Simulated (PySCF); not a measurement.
Gas-phase reaction: Cu2 + 2 HI → 2 CuI + H2

Method: PySCF energies plus ideal-gas RRHO corrections (1 bar). † marks an energy on the PBE0/def2-TZVP geometry and frequencies; other levels use their own. CCSD(T) freezes the core. All species are closed-shell singlets. B3LYP is the form with VWN-RPA correlation. I: scalar-relativistic def2 core potential, no spin-orbit coupling. Cu: all electrons, no relativistic terms. CCSD(T) isn't extrapolated to the basis-set limit. Warning, large T1 diagnostic: Cu2, CuI (CCSD(T)/def2-SVP†).

```csv
level,"ΔH°(298 K), kJ"
B3LYP/def2-TZVP†,-166
CCSD(T)/def2-SVP†,…
HF/def2-TZVP†,…
PBE0/def2-TZVP,-187
ωB97M-V/def2-TZVP†,-202
```

### Question
Complete the blanks.

### Answer

- CCSD(T)/def2-SVP†, ΔH°(298 K), kJ: -202
- HF/def2-TZVP†, ΔH°(298 K), kJ: -256
